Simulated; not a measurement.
A user runs the unnamed code on Ru3N (Pnma, 16 atoms in the cell) and asks whether the run is sound. The aim is a self-consistent single point with DFT, PBE, plane waves, default PAW files.

Cell that was meant: a = 5.4352 Å, b = 7.2056 Å, c = 4.8297 Å, α = 90.00°, β = 90.00°, γ = 90.00°.

Part of the input:

Input for the unnamed code:
```yaml
  xc: pbe
  pseudopotentials: { kind: paw }
scf:
  occupations: { method: methfessel_paxton, width: 0.0735 Ry }
output:
  forces: true
  eigenvalues: true
```

Output, abridged:

```
WARN basis.ecutwfc = 420 eV, the default
WARN dft: RAYON_NUM_THREADS=1 ignored (pool sized by the plan → 1); use --threads N
   [... lines left out ...]
Symmetry: 8 space group operations
Space group: Pnma (ITA 62), of the structure as read, at distance tolerance 5.7e-5 Å
k-points: 12 of 36
Initial density: superposition of atomic densities (neutral atoms: chi_scale 0, normalization atom), corrected by the library's trained network
Initial wavefunctions: pseudopotential atomic-orbital guess
Eigensolver: davidson
Functional: x = pbe(κ = 0.804, μ = 0.2195149727645171), c = pbe(β = 0.06672455060314922)
SCF iter   1: F=—  HF=-72071.174211 eV  |F-HF|=—  |Δ(HF+E_count)|=         —  Δρ=9.43e-3  dr2=5.34e-2  ethr=1.77e-3  ⟨swp⟩=5.0  Hψ=5354  notcnv=0
all-band conjugate gradients solve this SCF's bands
preconditioner: auto → Kerker (q_TF=auto, 2.781 Å⁻¹)
SCF iter   2: F=—  HF=-72071.184228 eV  |F-HF|=—  |Δ(HF+E_count)|=   1.00e-2  S|Δr|=    0.00e0  Δρ=4.92e-3  dr2=1.52e-2  ethr=2.52e-5  ⟨swp⟩=2.3  Hψ=2797  notcnv=0
   [... lines left out ...]
SCF iter   5: F=—  HF=-72071.187811 eV  |F-HF|=—  |Δ(HF+E_count)|=   4.89e-4  S|Δr|=    0.00e0  Δρ=4.30e-5  dr2=4.27e-6  ethr=2.10e-8  ⟨swp⟩=2.0  Hψ=2250  notcnv=0
SCF iter   6: F=—  HF=-72071.187810 eV  |F-HF|=—  |Δ(HF+E_count)|=   9.61e-7  S|Δr|=    0.00e0  Δρ=1.23e-5  dr2=2.08e-7  ethr=2.02e-9  ⟨swp⟩=2.0  Hψ=2229  notcnv=0
SCF iter   7: F=-72071.187810 eV  HF=-72071.187810 eV  |F-HF|=4.96e-9  |Δ(HF+E_count)|=   4.48e-9  S|Δr|=    0.00e0  Δρ=2.75e-6  dr2=1.18e-8  ethr=4.72e-11  ⟨swp⟩=8.4  Hψ=5915  notcnv=0
SCF 1 converged in 7 iterations: F = -72071.187810 eV  dr2 = 1.18e-8
Stability not checked (fill_not_monotonic)
Free energy (F): -72071.187810 eV
Internal energy: -72070.951471 eV  (E = F + TS)
E sigma→0 (E₀):  -72071.128725 eV
Entropy (-TS):   -0.236339 eV (-14.771 meV/atom)
Fermi energy:    22.203116 eV
--- Forces (eV/Å), atoms counted from 1 ---
  atom   1  Ru     0.96946881    -0.00000000    -0.32683964
  atom   2  Ru     0.96946881    -0.00000000     0.32683964
  atom   3  Ru    -0.96946881    -0.00000000     0.32683964
   [... lines left out ...]
  atom  16  N      0.53154546     0.00000000    -0.07497830
--- Stress (GPa, compression-positive) ---
      -15.646505       0.000000       0.000000
        0.000000      10.479345       0.000000
        0.000000       0.000000      -1.564988
  P = ⅓ Tr σ = -2.2440 GPa (-22.440 kbar)
  The stress holds the Pulay correction. Without it, at fixed plane waves, as pw.x and ABINIT print it: P = -2.4892 GPa
```

Problem. Is anything amiss in this input, and did it matter?

Solution. The run is not sound. The fault is a smearing width that is far too large. A width of many tenths of an electronvolt moves electrons far across the Fermi level or the gap, and the free energy and its derivatives carry a large smearing term. To fix it, use a width small against the gap or band features. The run converged in 7 iterations without an error; against the sound input the free energy rises by 1.9 meV/atom, the pressure goes from -2.88 to -2.24 GPa and the largest force goes from 1.412 to 1.502 eV/Å.

The sound input it was made from differs as follows (other fixes are possible):
```diff
-  occupations: { method: methfessel_paxton, width: 0.0735 Ry }
+  occupations: { method: methfessel_paxton, width: 0.0037 Ry }
```

With that input, the run converged in 7 iterations: free energy E − TS (on the zero of these files) -72071.2178 eV; Fermi level (on the code's own zero) 22.21 eV; pressure -2.88 GPa; largest force (vector length) 1.412 eV/Å (DFT, PBE, plane waves, default PAW files).

On the sound input: the starting cell was generated: these elements placed on a structure prototype, without a prior relaxation; it need not be a known phase or ordering of this composition. Its lattice was rescaled by a random factor within 2.5 % of one. Spin polarisation is off. Forces in this geometry exceed 1 eV/Å. The unnamed code's pressure includes its estimate of the finite-basis (Pulay) stress. Without a gap this mesh is coarse (it stands for a supercell whose shortest vector is 16 Å).
